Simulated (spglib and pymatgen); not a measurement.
```cif
data_Ce3Na3S6
_chemical_formula_sum 'Na3 Ce3 S6'
_space_group_name_H-M_alt 'R-3m :H'
_space_group_IT_number 166
_space_group_name_Hall '-R 3 2"'
_cell_length_a 4.16994
_cell_length_b 4.16994
_cell_length_c 19.80852
_cell_angle_alpha 90.000
_cell_angle_beta 90.000
_cell_angle_gamma 120.000
loop_
_atom_site_label
_atom_site_type_symbol
_atom_site_symmetry_multiplicity
_atom_site_Wyckoff_symbol
_atom_site_fract_x
_atom_site_fract_y
_atom_site_fract_z
_atom_site_occupancy
Na1 Na 3 b 0.00000 0.00000 0.50000 1
Ce1 Ce 3 a 0.00000 0.00000 0.00000 1
S1 S 6 c 0.00000 0.00000 0.25505 1
```

**Question.** Describe the stacking of atomic layers parallel to (100) and the surface mesh of an ideal cut.

**Answer.** Surface mesh 4.170 Å × 19.809 Å, angle 90.0°, area 82.60 Å². The stacking repeats (up to a lateral shift) every 1.204 Å. Layers (atoms within 0.1 Å grouped), per mesh:

| layer | height (Å) | atoms | gap to next (Å) |
|---|---|---|---|
| 1 | 0.00 | Na Ce S2 | 1.20 |

Structure: Materials Project mp-1221073, relaxed with DFT. By spglib and pymatgen, symprec 0.01 Å.
